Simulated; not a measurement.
Gas-phase reaction in SMILES: Oc1c[c-]co1 → Oc1cc[c-]o1
Geometries: B3LYP-D3(BJ)/def2-TZVP minima from the program, one conformer each, not searched for the lowest.

Property: isomerisation energy (electronic energy difference), in kcal/mol. Correlated levels leave the core frozen unless marked. No spin-orbit coupling. No relativistic terms. Anions need diffuse functions: aug- sets have them; def2-D sets add few. CBS(X,Y): correlation extrapolated as X^-3; Hartree-Fock from the larger set.

```csv
level,program,isomerisation energy (kcal/mol)
PBE0/def2-TZVPD,unnamed code,-5.4
PBE-QIDH/def2-TZVPD,unnamed code,…
CCSD/aug-cc-pVQZ,unnamed code,-5.8
"CCSD(T)/CBS(aug-cc-pVTZ,aug-cc-pVQZ)",unnamed code,…
```

Problem. What belongs in the gaps?

Solution. 
- PBE-QIDH/def2-TZVPD, isomerisation energy (kcal/mol): -5.5
- CCSD(T)/CBS(aug-cc-pVTZ,aug-cc-pVQZ), isomerisation energy (kcal/mol): -5.7
